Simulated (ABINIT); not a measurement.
Input and output of a self-consistent single point for ZnF2 (P4_2/mnm, 6 atoms in the cell) (ABINIT).

Method of the run: PBEsol, PAW (JTH v2.0 PBE PAW, files made for PBE) (plane waves; ABINIT 10.0.3).

```xyz
6
Lattice="4.7693 0.0000 0.0000 0.0000 4.7693 0.0000 0.0000 0.0000 3.1771" Properties=species:S:1:pos:R:3 pbc="T T T"
Zn     2.3846     2.3846     1.5885
Zn     0.0000     0.0000     0.0000
F      3.3235     3.3235     0.0000
F      1.4458     1.4458     0.0000
F      3.8304     0.9389     1.5885
F      0.9389     3.8304     1.5885
```

Reference input (self-consistent single point, DFT, PBE, plane waves, PAW (JTH v2.0 PBE PAW)): pseudos = [Zn.GGA_PBE-JTH.xml, F.GGA_PBE-JTH.xml]; ecut = 816 eV; pawecutdg = 1633 eV; pawxcdev = 0; occopt = 3; tsmear = 0.00073499 Ha; ngkpt = 5 5 7; nshiftk = 1; shiftk = 0 0 0; potentials = JTH v2.0 PBE PAW; nband = 34; kptopt = 1. This run's input differs from it in these lines:

```diff
@@ -22,2 +22,3 @@
 pawxcdev 0
+ixc -116133
 occopt 3
```

Output, abridged:

```
--- !BeginCycle
solver: {iscf: 17, nstep: 60, nline: 4, wfoptalg: 10, }
tolerances: {tolvrs: 1.00E-10, }
...

     iter   Etot(hartree)      deltaE(h)  residm     nres2
 ETOT  1  -223.51646505760    -2.235E+02 7.857E+00 2.941E+01
 ETOT  2  -226.21838119080    -2.702E+00 8.617E-01 1.343E+02
 ETOT  3  -226.07117640703     1.472E-01 2.181E-01 5.205E+01
 ETOT  4  -225.99650021633     7.468E-02 1.522E-01 1.055E+01
 ETOT  5  -226.06368835636    -6.719E-02 3.178E-02 2.638E+01
   [... 27 lines left out ...]
 ETOT 33  -226.03825293188     1.367E-11 5.670E-05 2.618E-09
 ETOT 34  -226.03825293187     1.000E-11 2.971E-04 2.911E-09
 ETOT 35  -226.03825293186     3.183E-12 7.347E-05 8.419E-10
 ETOT 36  -226.03825293185     1.518E-11 1.440E-04 4.571E-11
 At SCF step   36       nres2   =  4.57E-11 < tolvrs=  1.00E-10 =>converged.

 Cartesian components of stress tensor (hartree/bohr^3)
  sigma(1 1)=  1.60564434E-04  sigma(3 2)=  0.00000000E+00
  sigma(2 2)=  1.60564434E-04  sigma(3 1)=  0.00000000E+00
  sigma(3 3)=  1.99721845E-04  sigma(2 1)=  0.00000000E+00

 ----iterations are completed or convergence reached----

 reduced coordinates (array xred) for    6 atoms
       0.500000000000      0.500000000000      0.500000000000
       0.000000000000      0.000000000000      0.000000000000
       0.696859999995      0.696859999995      0.000000000000
       0.303140000005      0.303140000005      0.000000000000
       0.803140000005      0.196859999995      0.500000000000
       0.196859999995      0.803140000005      0.500000000000
 cartesian forces (eV/Angstrom) at end:
   [... lines left out ...]
 Fermi (or HOMO) energy (hartree) =   0.13063   Average Vxc (hartree)=  -0.36028
   [... lines left out ...]
'-kT*entropy'       :  1.63071854836553E-15
total_energy        : -2.26038254274264E+02
total_energy_eV     : -6.15081370410129E+03
...

-Cartesian components of stress tensor (GPa)         [Pressure= -5.1080E+00 GPa]
- sigma(1 1)=  4.72396795E+00  sigma(3 2)=  0.00000000E+00
- sigma(2 2)=  4.72396795E+00  sigma(3 1)=  0.00000000E+00
- sigma(3 3)=  5.87601856E+00  sigma(2 1)=  0.00000000E+00

 Calculation completed.
```

The run converged in 36 iterations. Against the reference run the pressure goes from 0.02 to -5.11 GPa, the largest force goes from 0.042 to 0.095 eV/Å and the gap on the mesh goes from 3.467 to 3.316 eV.

The starting cell comes from a database of computed structures (which also holds hypothetical and non-ambient phases and stackings), without a prior relaxation at this level. Its lattice was rescaled by a random factor within 2.5 % of one. The potentials were made for another functional than the one used. With a pressure of about -5 GPa the cell is away from its equilibrium volume at this level.

Cost on one core of a shared machine: roughly 4 min.
